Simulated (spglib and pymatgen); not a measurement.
# Dy4CdPd in F-43m

```cif
data_Cd16Dy64Pd16
_chemical_formula_sum 'Dy64 Cd16 Pd16'
_space_group_name_H-M_alt 'F-43m'
_space_group_IT_number 216
_space_group_name_Hall 'F -4 2 3'
_cell_length_a 13.63342
_cell_length_b 13.63342
_cell_length_c 13.63342
_cell_angle_alpha 90.000
_cell_angle_beta 90.000
_cell_angle_gamma 90.000
loop_
_atom_site_label
_atom_site_type_symbol
_atom_site_symmetry_multiplicity
_atom_site_Wyckoff_symbol
_atom_site_fract_x
_atom_site_fract_y
_atom_site_fract_z
_atom_site_occupancy
Dy1 Dy 16 e 0.85391 0.85391 0.85391 1
Dy2 Dy 24 f 0.00000 0.00000 0.31020 1
Dy3 Dy 24 g 0.06544 0.25000 0.25000 1
Cd1 Cd 16 e 0.08172 0.08172 0.08172 1
Pd1 Pd 16 e 0.64460 0.64460 0.64460 1
```

Describe the stacking of atomic layers parallel to (001) and the surface mesh of an ideal cut.

Surface mesh 9.640 Å × 9.640 Å, angle 90.0°, area 92.94 Å². The stacking repeats (up to a lateral shift) every 6.817 Å. Layers (atoms within 0.1 Å grouped), per mesh:

| layer | height (Å) | atoms | gap to next (Å) |
|---|---|---|---|
| 1 | 0.00 | Dy | 0.22 |
| 2 | 0.22 | Cd2 | 0.87 |
| 3 | 1.09 | Pd2 Dy2 | 0.61 |
| 4 | 1.70 | Dy | 0.82 |
| 5 | 2.52 | Dy4 | 0.82 |
| 6 | 3.34 | Dy | 0.61 |
| 7 | 3.94 | Dy2 Pd2 | 0.87 |
| 8 | 4.81 | Cd2 | 0.22 |
| 9 | 5.03 | Dy | 0.89 |
| 10 | 5.92 | Dy4 | 0.89 |

The structure is the DFT-relaxed one (GGA, GGA+U or r2SCAN) of Materials Project entry mp-1212939. By spglib and pymatgen, symprec 0.01 Å.
